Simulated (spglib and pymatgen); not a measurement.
Simulated powder pattern, Fe Kα, λ = 1.93735 Å (kinematic, ideal powder, no thermal factors, no anomalous dispersion; the 14 strongest lines at most, above 1 %, up to 2θ = 90°):

```tsv
2θ (°)	I/Imax (%)
35.35	10
36.09	14
39.85	19
43.97	17
47.90	8.7
51.40	100
51.95	23
54.94	57
55.37	28
61.41	9.9
62.96	11
84.56	11
87.67	8.6
89.28	23
```

**Question.** Which structure gives this pattern?
A. Lu2Co3Si5, Ibam (No. 72), a = 9.5293 Å, b = 11.0920 Å, c = 5.4809 Å, α = β = γ = 90.00°
B. Nb4CuSi, P4/mcc (No. 124), a = b = 6.2312 Å, c = 5.0792 Å, α = β = γ = 90.00°
C. Nb3SiNi2, Fd-3m, origin choice 1 (No. 227), a = b = c = 11.2154 Å, α = β = γ = 90.00°
D. Nb4Co4Si7, I4/mmm (No. 139), a = b = 12.5101 Å, c = 4.9561 Å, α = β = γ = 90.00°

**Answer.** D, Nb4Co4Si7, I4/mmm (No. 139), a = b = 12.5101 Å, c = 4.9561 Å, α = β = γ = 90.00°

Other candidates: Lu2Co3Si5, DFT-relaxed, Materials Project mp-1106010; Nb4CuSi, DFT-relaxed, Materials Project mp-1103166; Nb3SiNi2, DFT-relaxed, Materials Project mp-540747.

The structure is the DFT-relaxed one (GGA, GGA+U or r2SCAN) of Materials Project entry mp-984586. Worked out with spglib and pymatgen to 0.01 Å.
